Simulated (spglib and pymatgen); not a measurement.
Film: BaTi(BO3)2, R-3, hexagonal axes (No. 148), a = b = 5.0743 Å, c = 16.8183 Å, α = β = 90.00°, γ = 120.00°.

Substrate: AlN, P6₃mc (No. 186), a = b = 3.1286 Å, c = 5.0170 Å, α = β = 90.00°, γ = 120.00°; face (001).

Task: Find a small coincidence cell for low-index faces of BaTi(BO3)2 on AlN (001), and its misfit.

Result: One answer among several that fit: lattice matching after Zur and McGill, cells up to 250 Å², about 3 % in length and 1 % in angle, strain as put on the film; geometry alone, chemistry at the interface ignored.

| film face | film meshes | substrate meshes | area (Å²) | side 1 (Å) | side 2 (Å) | angle (°) | strain 1 (%) | strain 2 (%) |
|---|---|---|---|---|---|---|---|---|
| (001) | 7 | 19 | 161.1 | 13.64 | 13.64 | 60.0 | +1.6 | +1.6 |
| (100) | none | – | – | – | – | – | – | – |
| (110) | none | – | – | – | – | – | – | – |
| (012) | none | – | – | – | – | – | – | – |

AlN: Structure: Materials Project mp-661, relaxed with DFT.

Coordinates from mp-11659 of the Materials Project (computed, not measured). Analysis: spglib and pymatgen, 0.01 Å.
